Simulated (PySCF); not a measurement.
Gas-phase reaction: InH₃ + HI → InI + 2 H₂

Computed with PySCF and rigid-rotor harmonic-oscillator thermochemistry at 1 bar. † marks an energy on the PBE0/def2-TZVP geometry and frequencies. All species are closed-shell singlets. B3LYP is the form with VWN-RPA correlation. I, In: scalar-relativistic def2 core potential, no spin-orbit coupling. InH₃: computed as isolated molecules; such fragments, hydroxides, amides, oligomers or adducts are transient or little studied in the gas.

HF/def2-TZVP† gives ΔH°(298 K) = -191 kJ.

Problem. What do B3LYP/def2-TZVP†, ωB97X-V/def2-TZVP†, PBE0/def2-QZVP† give?

Solution. B3LYP/def2-TZVP†: -217 kJ; ωB97X-V/def2-TZVP†: -176 kJ; PBE0/def2-QZVP†: -192 kJ. For scale, ΔH°(298 K) is -191 kJ at this level, -184 kJ at ωB97M-V/def2-TZVP†, and runs from -233 to -163 kJ over the 18 levels computed.
